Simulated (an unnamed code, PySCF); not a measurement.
Gas-phase reaction (SMILES): COB(N)N + Cl (HCl) -> NB(N)Cl + CO (CH4O) [methanol]; hydrogen chloride cleaves one B-O bond, a model of a ligand-exchange step.

Structures are relaxed separately at B3LYP-D3(BJ)/def2-TZVP in the unnamed code, one conformer each, not searched for the lowest. Correlated levels leave the core frozen unless marked. No spin-orbit coupling. Non-relativistic. Basis-set limits of correlation are two-point, X^-3; Hartree-Fock from the larger set. Thermal terms are rigid-rotor harmonic-oscillator values from B3LYP-D3(BJ) frequencies (unnamed code or PySCF) at 298.15 K and 1 atm. 1 Eh = 627.5095 kcal/mol.

```json
[
 {"species": "COB(N)N", "E, CCSD(T)/CBS(cc-pV(T+d)Z,cc-pV(Q+d)Z) (unnamed code) (Eh)": "-251.75138", "E, PBE-D3(BJ)/def2-TZVPD (unnamed code + dftd3) (Eh)": "-251.82104", "H - E (Eh)": "0.10798"},
 {"species": "Cl (HCl)", "E, CCSD(T)/CBS(cc-pV(T+d)Z,cc-pV(Q+d)Z) (unnamed code) (Eh)": "-460.37849", "E, PBE-D3(BJ)/def2-TZVPD (unnamed code + dftd3) (Eh)": "-460.62865", "H - E (Eh)": "0.01000"},
 {"species": "NB(N)Cl", "E, CCSD(T)/CBS(cc-pV(T+d)Z,cc-pV(Q+d)Z) (unnamed code) (Eh)": "-596.51354", "E, PBE-D3(BJ)/def2-TZVPD (unnamed code + dftd3) (Eh)": "-596.81199", "H - E (Eh)": "0.06511"},
 {"species": "CO (CH4O)", "E, CCSD(T)/CBS(cc-pV(T+d)Z,cc-pV(Q+d)Z) (unnamed code) (Eh)": "-115.60979", "E, PBE-D3(BJ)/def2-TZVPD (unnamed code + dftd3) (Eh)": "-115.63404", "H - E (Eh)": "0.05533"}
]
```

Problem. Work out ΔE and ΔH at 298.15 K at the first level, then ΔH at the second.

Solution. 
1. ΔE = [(-596.51354) + (-115.60979)] - [(-251.75138) + (-460.37849)] = 0.00654 Eh = 4.1 kcal/mol at CCSD(T)/CBS(cc-pV(T+d)Z,cc-pV(Q+d)Z).
2. The terms H - E add up to 0.00246 Eh, so ΔH = (0.00654 + (0.00246))×627.5095 = 5.6 kcal/mol.
3. At PBE-D3(BJ)/def2-TZVPD the same steps give ΔE = 2.3 and ΔH = 3.8 kcal/mol, a shift of -1.8 from the first level.
4. These values are not checked against measurement here, since the tables used lack a sound gas-phase enthalpy of formation for at least one species.
